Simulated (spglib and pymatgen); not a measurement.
```cif
data_LuTb
_chemical_formula_sum 'Tb1 Lu1'
_space_group_name_H-M_alt 'P-6m2'
_space_group_IT_number 187
_space_group_name_Hall 'P -6 2'
_cell_length_a 3.58602
_cell_length_b 3.58602
_cell_length_c 5.53229
_cell_angle_alpha 90.000
_cell_angle_beta 90.000
_cell_angle_gamma 120.000
loop_
_atom_site_label
_atom_site_type_symbol
_atom_site_symmetry_multiplicity
_atom_site_Wyckoff_symbol
_atom_site_fract_x
_atom_site_fract_y
_atom_site_fract_z
_atom_site_occupancy
Tb1 Tb 1 b 0.00000 0.00000 0.50000 1
Lu1 Lu 1 c 0.33333 0.66667 0.00000 1
```

Describe the stacking of atomic layers parallel to (110) and the surface mesh of an ideal cut.

Surface mesh 5.532 Å × 6.211 Å, angle 90.0°, area 34.36 Å². The stacking repeats (up to a lateral shift) every 1.793 Å. Layers (atoms within 0.1 Å grouped), per mesh:

```csv
layer,height (Å),atoms,gap to next (Å)
1,0.00,Tb Lu,1.79
```

Structure: Materials Project mp-1217467, relaxed with DFT. Analysis: spglib and pymatgen, 0.01 Å.
